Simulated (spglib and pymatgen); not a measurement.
Simulated powder pattern, Fe Kα, λ = 1.93735 Å (kinematic, ideal powder, no thermal factors, no anomalous dispersion; the 14 strongest lines at most, above 1 %, up to 2θ = 90°):

```tsv
2θ (°)	I/Imax (%)
13.20	100
26.57	13
27.39	28
34.11	15
36.65	36
37.29	36
39.09	17
39.74	32
39.99	16
44.04	15
46.31	11
47.99	17
59.01	11
70.94	11
```

To which candidate does the pattern belong?
A) Hg(SbO3)2, P-31m (No. 162), a = b = 5.2978 Å, c = 4.9242 Å, α = β = 90.00°, γ = 120.00°
B) Hg2MoO4, C2/c (No. 15), a = 8.7918 Å, b = 11.7459 Å, c = 4.9282 Å, α = γ = 90.00°, β = 115.01°
C) Hg3(ClO)2, P2₁/c (No. 14), a = 6.4858 Å, b = 7.1041 Å, c = 6.9579 Å, α = γ = 90.00°, β = 113.75°
D) VHgO3, P-1 (No. 2), a = 3.5834 Å, b = 4.8787 Å, c = 8.6258 Å, α = 93.68°, β = 101.54°, γ = 91.26°

D, VHgO3, P-1 (No. 2), a = 3.5834 Å, b = 4.8787 Å, c = 8.6258 Å, α = 93.68°, β = 101.54°, γ = 91.26°

Other candidates: Hg3(ClO)2, DFT-relaxed, Materials Project mp-22999; Hg(SbO3)2, DFT-relaxed, Materials Project mp-754065; Hg2MoO4, DFT-relaxed, Materials Project mp-558802.

Structure: Materials Project mp-29188, relaxed with DFT. Analysis: spglib and pymatgen, 0.01 Å.
